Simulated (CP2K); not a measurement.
## How far to go with shifted k-point meshes: CsCl (P4mm, 2 atoms in the cell)

```xyz
2
Lattice="4.1406 0.0000 0.0000 0.0000 4.1406 0.0000 0.0000 0.0000 4.1406" Properties=species:S:1:pos:R:3 pbc="T T T"
Cs     0.0000     0.0000     0.0500
Cl     2.0703     2.0703     2.0703
```

Level of theory: CP2K 2026.2 with PBE, GPW, DZVP-MOLOPT-SR-GTH basis, GTH-PBE potentials (GTH_POTENTIALS).

Base settings: CUTOFF = 500 Ry; REL_CUTOFF = 40 Ry; SMEAR/METHOD = FERMI_DIRAC; ELECTRONIC_TEMPERATURE = 232.09 K; KPOINTS/SCHEME = MONKHORST-PACK 4 4 4; GAMMA_CENTERED = T; XC_FUNCTIONAL = PBE; Cs/BASIS_SET = DZVP-MOLOPT-SR-GTH; Cs/POTENTIAL = GTH-PBE-q9; Cl/BASIS_SET = DZVP-MOLOPT-SR-GTH.

In this ladder: GAMMA_CENTERED = default.

Shifted meshes do not hold Γ, so a gap read on them misses any band edge there.

Only quantities that move along the ladder and can be compared are tabulated.

The starting cell has typed, rounded lattice constants, without a prior relaxation at this level. Its lattice was rescaled by up to half a per cent. One atom was moved a little off its site on purpose. Values carry the incompleteness of an atom-centred basis.

| KPOINTS/SCHEME | free energy less the last step's (meV/atom) | pressure (GPa) | largest difference of a force vector from the last step's (eV/Å) | gap on the mesh (eV) |
|---|---|---|---|---|
| MONKHORST-PACK 2 2 2 | -53.93 | 0.27 | 0.012 | 8.130 |
| MACDONALD 3 3 3 0.1666666667 0.1666666667 0.1666666667 | 0.28 | 0.69 | 0.001 | 6.764 |
| MONKHORST-PACK 4 4 4 | -1.82 | 0.74 | 0.000 | 6.232 |
| MACDONALD 5 5 5 0.1 0.1 0.1 | -0.38 | 0.74 | 0.000 | 5.891 |
| MONKHORST-PACK 6 6 6 | -0.65 | 0.75 | 0.000 | 5.689 |
| MACDONALD 7 7 7 0.07142857143 0.07142857143 0.07142857143 | -0.35 | 0.75 | 0.000 | 5.559 |
| MONKHORST-PACK 8 8 8 | -0.30 | 0.75 | 0.000 | 5.472 |
| MACDONALD 9 9 9 0.05555555556 0.05555555556 0.05555555556 | -0.20 | 0.75 | 0.000 | 5.411 |
| MONKHORST-PACK 10 10 10 | -0.15 | 0.75 | 0.000 | 5.366 |
| MONKHORST-PACK 12 12 12 | -0.07 | 0.75 | 0.000 | 5.308 |
| MACDONALD 13 13 13 0.03846153846 0.03846153846 0.03846153846 | -0.05 | 0.75 | 0.000 | 5.288 |
| MONKHORST-PACK 14 14 14 | -0.03 | 0.75 | 0.000 | 5.272 |
| MONKHORST-PACK 16 16 16 | -0.01 | 0.75 | 0.000 | 5.249 |
| MACDONALD 17 17 17 0.02941176471 0.02941176471 0.02941176471 | 0.00 | 0.75 | 0.000 | 5.241 |

Coarsest KPOINTS/SCHEME that holds the forces within 0.005 eV/Å of the last step, with all finer ones: MACDONALD 3 3 3 0.1666666667 0.1666666667 0.1666666667; the step before is off by 0.012 eV/Å.

Coarsest KPOINTS/SCHEME that holds the pressure within 0.2 GPa of the last step, with all finer ones: MACDONALD 3 3 3 0.1666666667 0.1666666667 0.1666666667; the step before is off by 0.48 GPa.
